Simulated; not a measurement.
# LiSnBr3 (model cell, started as cubic perovskite with Sn in the octahedra): a soft mode frozen in

Which phase does LiSnBr3 (model cell, started as cubic perovskite with Sn in the octahedra) fall into along its unstable mode, and how much energy does it gain?

Main program and level: unnamed code; DFT PBEsol, scalar-relativistic, plane waves, PAW; PAW set soft_1.

Most raw output is cut from this account.

The structure was built from a prototype and need not be the compound's stable phase.

In doubt: the program warns that the response may not be converged on this k-mesh (steps 2, 8), which bears on the force constants and all frequencies.

### 1. Set-up

It takes space group Pm-3m (No. 221, cubic). The conventional cell has a = 5.712 Å, b = 5.712 Å, c = 5.712 Å, α = 90.00°, β = 90.00°, γ = 90.00°. Nearest to Li lie 12 Br at 4.04 Å. Nearest to Sn lie 6 Br at 2.86 Å. Nearest to Br lie 2 Sn at 2.86 Å. Farther neighbours and most contacts between anions are not listed.

Structure file:

```cif
data_structure
_symmetry_space_group_name_H-M 'P 1'
_symmetry_Int_Tables_number 1
_cell_length_a 5.7117
_cell_length_b 5.7117
_cell_length_c 5.7117
_cell_angle_alpha 90.000
_cell_angle_beta 90.000
_cell_angle_gamma 90.000
_cell_volume 186.34
loop_
_atom_site_label
_atom_site_type_symbol
_atom_site_fract_x
_atom_site_fract_y
_atom_site_fract_z
_atom_site_occupancy
Li1 Li 0.00000 0.00000 0.00000 1
Sn2 Sn 0.50000 0.50000 0.50000 1
Br3 Br 0.50000 0.50000 0.00000 1
Br4 Br 0.50000 0.00000 0.50000 1
Br5 Br 0.00000 0.50000 0.50000 1
```

### 2. Phonons on a q mesh

The cell comes from relaxations at this level that are not shown. Stability and thermal properties need the whole zone. Linear response on a 2×2×2 q mesh gives force constants as far as a supercell of that size would.

Input file input.yaml:

```yaml
crystal:
  lattice:
    - [5.7117303292, 0.0, 0.0]
    - [0.0, 5.7117303292, 0.0]
    - [0.0, 0.0, 5.7117303292]
  atoms:
    - { symbol: Li, position: [0.0, 0.0, 0.0] }
    - { symbol: Sn, position: [0.5, 0.5, 0.5] }
    - { symbol: Br, position: [0.5, 0.5, 0.0] }
    - { symbol: Br, position: [0.5, 0.0, 0.5] }
    - { symbol: Br, position: [0.0, 0.5, 0.5] }
kpoints:
  mp_grid: { grid: [6, 6, 6] }
hamiltonian:
  xc: pbesol
  pseudopotentials: { kind: paw, paw: { folder: soft_1 }, xc_functional: pbe }
scf:
  occupations: { method: gaussian, width: 0.01 }
output:
  eigenvalues: true
phonons:
  method: dfpt
  qmesh: [2, 2, 2]
  temperatures: { t_max: 1000, t_step: 50 }
  qpath:
    path:
      - [[0.0, 0.0, 0.0], [0.0, 0.5, 0.0], [0.5, 0.5, 0.0], [0.0, 0.0, 0.0], [0.5, 0.5, 0.5], [0.0, 0.5, 0.0]]
      - [[0.5, 0.5, 0.5], [0.5, 0.5, 0.0]]
    npoints: 10
```

Launch:

```console
$ dft run input.yaml --threads 4 --pin off --max-ram 16384MiB --backend cpu --events-out ev --progress --plain --runs-dir out
```

It took 3.2 min on 4 threads of Arm Neoverse V2, shared host; peak memory 3.2 GiB.

Numbers from this step:

| Item | Value |
| --- | --- |
| gap on the k-mesh | 0.1052 eV |
| volume per atom | 37.27 Å³ |
| sum-rule residual before enforcement | 3.22e-5 eV/Å² |
| lowest frequency on the path | -163.2 cm⁻¹ |
| point group | m-3m |
| highest frequency on the path or at a solved wavevector | 168.3 cm⁻¹ |
| highest optical mode at the zone centre (no LO-TO term) | 84.79 cm⁻¹ |
| lowest optical zone-centre mode | -163.2 cm⁻¹ |
| lowest mode on the q mesh (acoustic modes at Γ apart) | -163.2 cm⁻¹ |

Frequencies (cm⁻¹) solved at each irreducible wavevector; negative means imaginary. Frequencies by wavevector, by row:

```tsv
q in reciprocal lattice units	star	mode 1	mode 2	mode 3	mode 4	mode 13	mode 14	mode 15
0 0 0	1	-163.2	-163.2	-163.2	-29.9	84.8	84.8	84.8
0 0 -0.5	3	-155.9	-155.9	-28.9	-28.9	91.2	128.9	165.4
0 -0.5 -0.5	3	-147.4	-142.4	-142.4	-49.3	137.5	148.4	162.9
-0.5 -0.5 -0.5	1	-160.2	-160.2	-160.2	-49.3	148.2	148.2	165.9
```

Interpolated from a 2×2×2 q mesh, with the LO-TO term (at Γ the limit along the path; where Γ stands inside the path, tables give the limit on arrival). Phonon branches along the path, in cm⁻¹:

```tsv
point	branch 1	branch 2	branch 3	branch 4	branch 12	branch 13	branch 14	branch 15
Γ	-163	-163	-149	-30	26	85	85	166
halfway	-160	-160	-106	-27	88	88	88	168
X	-156	-156	-29	-29	91	91	129	165
halfway	-152	-149	-105	-41	101	127	133	164
M	-147	-142	-142	-49	138	138	148	163
halfway	-156	-139	-124	-37	90	98	115	165
Γ	-163	-163	-149	-30	26	85	85	166
halfway	-146	-146	-134	-39	97	117	117	161
R	-160	-160	-160	-49	129	148	148	166
halfway	-153	-150	-130	-43	120	131	132	163
X	-156	-156	-29	-29	91	91	129	165
jump to R	-160	-160	-160	-49	129	148	148	166
halfway	-154	-151	-151	-49	133	133	148	164
M	-147	-142	-142	-49	138	138	148	163
```

Symmetry leaves 4 wavevectors to solve. The lowest mode among them, the acoustic zeros apart, lies at Γ and is imaginary, 163.2i cm⁻¹, so the energy falls along it.

### 3. The mode frozen in, largest atomic shift 0 Å

The mode followed lies at Γ with frequency 163.2i cm⁻¹ and is 3-fold degenerate, the softest among the wavevectors solved. At small amplitude the distorted cell has space group no. 99 by a symmetry search on the positions. The undistorted cell that holds it gives the zero of energy on the same k mesh.

input.yaml, the sections that differ from step 2:

```yaml
output:
  forces: true
  stress: true
  eigenvalues: true
# crystal, kpoints, hamiltonian, scf: as in step 2
# phonons: removed
```

It took 1.5 s on 4 threads; peak memory 0.47 GiB.

Numbers from this step:

- pressure: 0.001282 GPa
- energy from the undistorted cell: 0 meV/atom

The run ends at a pressure of 0.00 GPa.

### 4. The mode frozen in, largest atomic shift 0.6 Å

The atoms are moved along the unstable eigenvector, the largest shift by 0.6 Å, with the cell fixed.

input.yaml, the sections that differ from step 3:

```yaml
crystal:
  lattice:
    - [5.7117303292, 0.0, 0.0]
    - [0.0, 5.7117303292, 0.0]
    - [0.0, 0.0, 5.7117303292]
  atoms:
    - { symbol: Li, position: [0.0, -0.1050469762, 0.0] }
    - { symbol: Sn, position: [0.5, 0.4993549931, 0.5] }
    - { symbol: Br, position: [0.5, 0.5056087775, 0.0] }
    - { symbol: Br, position: [0.5, -0.0011355218, 0.5] }
    - { symbol: Br, position: [0.0, 0.5056087775, 0.5] }
# kpoints, hamiltonian, scf, output: as in step 3
```

Elapsed: 4.2 s, on 4 threads; peak memory 0.49 GiB; 16 s of CPU time.

Numbers from this step:

| Item | Value |
| --- | --- |
| pressure | -0.01330 GPa |
| gap on the k-mesh | 0.1496 eV |
| energy from the undistorted cell | -24.45 meV/atom |

The energy, extrapolated to zero smearing, is -24.45 meV/atom against the undistorted cell.

The run ends at a pressure of -0.01 GPa, with forces up to 0.36 eV/Å.

### 5. Energy along the mode, all amplitudes (two of the runs are shown above)

An imaginary frequency means negative curvature, so the energy should fall and then rise again as anharmonic terms take over.

This step gave:

```yaml
depth_at_the_lowest_point_sampled: 24.45 meV/atom
largest_atomic_shift_at_that_point: 0.6 Å
```

Energy from the parent against largest atomic shift:

```tsv
largest atomic shift (Å)	energy from the parent (meV/atom)
0.000	0
0.040	-0.116
0.080	-0.464
0.140	-1.42
0.220	-3.48
0.320	-7.29
0.450	-14.1
0.600	-24.4
```

Displacement at unit largest shift by atom:

```tsv
atom	x (Å)	y (Å)	z (Å)	size
Li1	0.00	-1.00	0.00	1.00
Sn2	0.00	-0.01	0.00	0.01
Br3	0.00	0.05	0.00	0.05
Br4	0.00	-0.01	0.00	0.01
Br5	0.00	0.05	0.00	0.05
```

The lowest of the steps tried is the last one, at 0.6 Å, 24.4 meV/atom below the parent; the bottom of the well need not coincide with a step.

### 6. Relaxing from the distorted cell

Starting from the lowest point found, all atoms and the cell are let go, so that strain and other modes of the same symmetry can join in.

Changes to input.yaml since step 4:

```diff
@@ -22 +22,6 @@
   eigenvalues: true
+relax:
+  adjacent_minimum: "off"
+  f_tol: 0.002
+  max_steps: 120
+  cell: { stress_tol: 0.03 }
```

Elapsed: 58 s, on 4 threads; peak memory 0.54 GiB.

Step by step:

```tsv
step	energy less that of the first step (eV)	largest force component (eV/Å)	pressure (GPa)	volume (Å³)
1	0.0000	0.3582	-0.01	186.34
2	-0.1219	0.4541	-0.11	187.12
3	-0.2632	0.4837	-0.10	187.06
4	-0.3903	0.4405	-0.14	187.69
5	-0.5010	0.3436	0.00	186.85
6	-0.5790	0.2242	-0.01	187.35
7	-0.6305	0.1246	0.10	187.40
8	-0.6522	0.2372	0.27	190.15
9	-0.6613	0.1127	-0.20	194.38
10	-0.6648	0.0111	-0.03	193.43
11	-0.6655	0.0076	0.00	192.76
12	-0.6658	0.0098	0.03	192.53
13	-0.6659	0.0038	0.00	192.84
14	-0.6659	0.0003	0.00	192.88
15*	-0.6661	0.0002	0.00	192.88
```

Relaxation steps marked * repeat the geometry before them on a plane-wave basis chosen anew for their cell, so energy and pressure can jump there.

The run keeps the 8 symmetry operations that it works with, so distortions that break them were not tested.

```tsv
conventional cell, symmetrised	before	after	change
a (Å)	5.712	5.740	+0.5 %
b (Å)	5.712	5.740	+0.5 %
c (Å)	5.712	5.855	+2.5 %
volume (Å³/atom)	37.27	38.58	+3.5 %
```

The atoms that moved most (Å, as changes of fractional coordinates times the final cell):

```tsv
atom	dx	dy	dz	length
Li1	0.000	-1.630	0.000	1.630
Br3	0.000	0.502	0.000	0.502
Br5	0.000	0.502	0.000	0.502
Br4	0.000	0.441	0.000	0.441
Sn2	0.000	0.186	0.000	0.186
```

Final coordinates:

```xyz
5
Lattice="5.7396 0.0000 0.0000 0.0000 5.8548 0.0000 0.0000 0.0000 5.7396" Properties=species:S:1:pos:R:3 pbc="T T T"
Li    0.0000   -2.2454    0.0000
Sn    2.8698    3.1094    2.8698
Br    2.8698    3.4618    0.0000
Br    2.8698    0.4348    2.8698
Br    0.0000    3.4618    2.8698
```

This step gave:

```yaml
pressure: 6.84e-4 GPa
gap_on_the_k_mesh: 0.4535 eV
volume_per_atom: 38.58 Å³
```

The distorted start has space group P4mm; the relaxation ends in P4mm.

### 7. The new phase in its own primitive cell

The relaxed structure is symmetrised, reduced to its primitive cell and relaxed tightly, as its phonons need.

input.yaml, the sections that differ from step 6:

```yaml
crystal:
  lattice:
    - [5.7396382811, 0.0, 0.0]
    - [0.0, 5.7396382811, 0.0]
    - [0.0, 0.0, 5.8548005626]
  atoms:
    - { symbol: Li, position: [0.0, 0.0, 0.3835088986] }
    - { symbol: Sn, position: [0.5, 0.5, 0.4689200614] }
    - { symbol: Br, position: [0.5, 0.0, 0.4087199525] }
    - { symbol: Br, position: [0.5, 0.5, 0.925741085] }
    - { symbol: Br, position: [0.0, 0.5, 0.4087199525] }
scf:
  occupations: { method: fixed }
relax:
  adjacent_minimum: "off"
  f_tol: 0.001
  max_steps: 60
  cell: { stress_tol: 0.01 }
# kpoints, hamiltonian, output: as in step 6
```

Elapsed: 9 s, on 4 threads; peak memory 0.53 GiB.

Little changed from the start: no atom moved by 0.005 Å and no cell edge by 0.1 %.

Numbers from this step:

```yaml
pressure: 6.85e-4 GPa
direct_gap_on_mesh: 0.4535 eV
```

The largest force component left is 0.22 meV/Å and the pressure is 0.001 GPa, within the tolerances set. The cell now holds 38.58 Å³/atom.

### 8. Modes of the new phase, occupations fixed

A relaxed structure may still be a saddle point, so its zone-centre modes are computed. The response to a homogeneous field gives the Born charges and the dielectric tensor.

Changes to input.yaml since step 7:

```diff
@@ -19,9 +19,6 @@
 output:
-  forces: true
-  stress: true
   eigenvalues: true
-relax:
-  adjacent_minimum: "off"
-  f_tol: 0.001
-  max_steps: 60
-  cell: { stress_tol: 0.01 }
+phonons:
+  method: dfpt
+  dielectric: true
+  rigid_motions: translations
```

It took 2.2 min on 4 threads; peak memory 2.3 GiB; 8.5 min of CPU time.

Numbers from this step:

- sum-rule residual before enforcement: 1.99e-4 eV/Å²
- miss of the charge sum rule: 0.006539 e
- estimated error of the dielectric tensor: 0.03153
- estimated error of the Born charges: 0.04220 e
- point group: 4mm
- highest optical mode at the zone centre (no LO-TO term): 125.1 cm⁻¹
- lowest optical zone-centre mode: -99.41 cm⁻¹
- mean high-frequency dielectric constant: 6.436
- largest Born charge (third of the trace): 4.359 e
- top of the zone-centre spectrum with the field: 189.4 cm⁻¹

Without the LO-TO term. Patterns of degenerate modes are one choice out of their space. The modes at Γ (shares of kinetic energy by element, %) (negative means imaginary):

```tsv
mode	frequency (cm⁻¹)	symmetry	Li %	Sn %	Br %
1	-99.4	E	80	1	19
2	-99.4	E	80	1	19
3	0.0	acoustic	2	32	66
4	0.0	acoustic	2	32	66
5	0.0	acoustic	2	32	66
6	25.8	E	1	3	96
7	25.8	E	1	3	96
8	34.3	A1	8	26	66
9	37.2	B1	0	0	100
10	64.0	E	17	15	68
11	64.0	E	17	15	68
12	104.3	E	0	49	51
13	104.3	E	0	49	51
14	109.7	A1	88	3	9
15	125.1	A1	2	39	59
```

Displacements in mode 1 (-99.4 cm⁻¹), the largest set to 1:
```
Li1  1.00  0.00  0.00
Sn2  0.02  0.00  0.00
Br3 -0.14  0.00  0.00
Br4 -0.01  0.00  0.00
Br5  0.03  0.00  0.00
```

Displacements in mode 15 (125.1 cm⁻¹), the largest set to 1:
```
Li1  0.00  0.00  0.60
Sn2  0.00  0.00 -0.66
Br3  0.00  0.00 -0.03
Br4  0.00  0.00  1.00
Br5  0.00  0.00 -0.03
```

Optical modes at the zone centre, without and with the macroscopic field of the longitudinal modes; each column is sorted by frequency, so a row need not hold one and the same mode. Modes with and without the field, by row:

```tsv
rank among optical modes	no field (cm⁻¹)	q along (1, 0, 0) (cm⁻¹)	q along (0, 0, 1) (cm⁻¹)
1	-99.4	-99.4	-99.4
2	-99.4	-73.8	-99.4
3	25.8	25.8	25.8
4	25.8	25.8	25.8
5	34.3	34.3	34.9
6	37.2	37.2	37.2
7	64	64	64
8	64	69.4	64
9	104.3	104.3	104.3
10	104.3	109.7	104.3
11	109.7	125.1	113.2
12	125.1	181.7	189.4
```

Born charge (rows field, columns displacement) (e), principal values of the symmetric part by kind of site:

```tsv
atom	atoms with these values	low	middle	high	mean
Li1	1	0.65	1.42	1.42	1.16
Sn2	1	4.28	4.40	4.40	4.36
Br3	2	-4.68	-0.91	-0.29	-1.96
Br4	1	-4.35	-0.23	-0.23	-1.61
```

In full for Li1:

```
1.42 0.00 0.00
0.00 1.42 0.00
0.00 0.00 0.65
```

High-frequency dielectric tensor:

```
6.90 0.00 0.00
0.00 6.90 0.00
0.00 0.00 5.50
```

Transverse modes; imaginary modes are left out. Lines of the infrared spectrum (strongest = 100):

```tsv
position (cm⁻¹)	label	relative intensity
26	E	0.0
34	A1	0.3
37	B1	0.0
64	E	14
104	E	100
110	A1	13
125	A1	41
```

Before it was imposed, the acoustic sum rule was missed by 2.0e-4 eV/Å² and the charge sum rule by 0.0065 e. Small misses are needed for a sound result but don't prove that mesh and cutoff are converged. The lowest optical mode is imaginary, 99.4i cm⁻¹, so the energy falls along it.

The log warns of the k mesh: “the force constants stand on the 6×6×6 k-mesh, whose period is 8.02 times the interband length at k = (-0.5000, -0.5000, -0.5000), direct gap 0.454 eV, under 14: take them and everything formed from them as unconverged”.

### 9. Summary of results

```yaml
unstable_mode_of_the_parent: q = (0, 0, 0), 163i cm⁻¹
depth_at_the_lowest_point_sampled: 24.4 meV/atom
largest_atomic_shift_at_that_point: 0.6 Å
space_group_reached_within_0p01_a: P4mm
energy_gained_over_the_parent_first_relaxation_on_the_mesh_of_the_frozen_mode: 158 meV/atom
volume_per_atom_phase_reached: 38.6 Å³
gap_on_the_k_mesh_phase_reached: 0.454 eV
lowest_optical_zone_centre_mode_phase_reached: -99.4 cm⁻¹
highest_optical_mode_at_the_zone_centre_no_lo_to_term_phase_reached: 125 cm⁻¹
```

Along this mode the structure falls into P4mm, 158 meV/atom below the parent. At the parent's cell the well is 24.45 meV/atom deep on the steps tried, with its lowest point at a shift of 0.6 Å. That is the last step tried, so the steps alone don't bracket the bottom of the well. Relaxing atoms and cell changes the gain by +133.23 meV/atom against the lowest step (energies at zero smearing). Most of the total comes from this relaxation. The new phase still has an imaginary mode at the zone centre of its cell, so it is a saddle point on the way to a lower structure. Of the 6 patterns followed to their end from this parent, this one ends 81.4 meV/atom above the lowest, Imma. Each path keeps the symmetry of its pattern, so a lower phase may lie along a pattern not tried. With the field response the log warns that the k mesh is coarse for the force constants too, so the frequencies may not be converged. In at least one run the field response is not settled by the k meshes in reach, so its dielectric tensor, Born charges and longitudinal modes are rough. Spin-orbit coupling is left out, which can matter for the heavy elements here. The PAW files were made for PBE and serve the other functionals too. The starting cell was built on a prototype and not taken from a measurement, so the phase need not exist.

[Logs are printed without paths, hosts, clocks, repeated set-up lines and the standing remarks that a program may print on its own settings, such as how far it seeks lower states.]

[Hosts, paths, dates, database ids (printed as entryN), source tags and the programs' standing remarks are cut or masked in the printed files.]
